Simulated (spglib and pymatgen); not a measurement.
# Be₂TlF₅ structure problem

Space group C2/c (No. 15); a = 8.0480 Å, b = 4.6247 Å, c = 12.2058 Å, α = 90.00°, β = 91.48°, γ = 90.00°

```json
[
 {"atom": "Be", "site": "8f", "symmetry": "1", "x": "0.1674", "y": "0.4778", "z": "0.2031"},
 {"atom": "Tl", "site": "4a", "symmetry": "-1", "x": "0.0000", "y": "0.0000", "z": "0.0000"},
 {"atom": "F", "site": "4e", "symmetry": "2", "x": "0.0000", "y": "0.5879", "z": "0.2500"},
 {"atom": "F", "site": "8f", "symmetry": "1", "x": "0.1893", "y": "0.1527", "z": "0.2377"},
 {"atom": "F", "site": "8f", "symmetry": "1", "x": "0.3291", "y": "0.0100", "z": "0.4196"}
]
```

Task: Which lines does a powder of this crystal give with Cu Kα radiation (λ = 1.54184 Å)?

Result: Simulated powder pattern, Cu Kα, λ = 1.54184 Å (kinematic, ideal powder, no thermal factors, no anomalous dispersion; the 30 strongest lines at most, above 1 %, up to 2θ = 90°):

| 2θ (°) | I/Imax (%) | hkl |
|---|---|---|
| 14.52 | 75 | (002) |
| 22.10 | 36 | (200) |
| 22.17 | 74 | (110) |
| 26.22 | 55 | (-2 0 2) |
| 26.44 | 53 | (-1 1 2) |
| 26.76 | 100 | (112) |
| 26.86 | 23 | (202) |
| 29.28 | 43 | (004) |
| 36.50 | 18 | (-2 0 4) |
| 36.79 | 23 | (-1 1 4) |
| 37.27 | 38 | (114) |
| 37.46 | 13 | (204) |
| 38.82 | 31 | (310) |
| 38.95 | 20 | (020) |
| 41.33 | 35 | (-3 1 2) |
| 41.78 | 26 | (022) |
| 41.97 | 33 | (312) |
| 45.08 | 8.9 | (400) |
| 45.23 | 16 | (220) |
| 47.56 | 16 | (-2 2 2) |
| 47.99 | 8.8 | (402) |
| 48.78 | 9.4 | (-3 1 4) |
| 49.46 | 12 | (024) |
| 49.71 | 10 | (-2 0 6) |
| 50.03 | 16 | (-1 1 6) |
| 50.59 | 17 | (116) |
| 54.44 | 15 | (-2 2 4) |
| 55.15 | 10 | (224) |
| 63.37 | 9.4 | (132) |
| 70.46 | 8.7 | (330) |

The structure is the DFT-relaxed one (GGA, GGA+U or r2SCAN) of Materials Project entry mp-27187. Worked out with spglib and pymatgen to 0.01 Å.
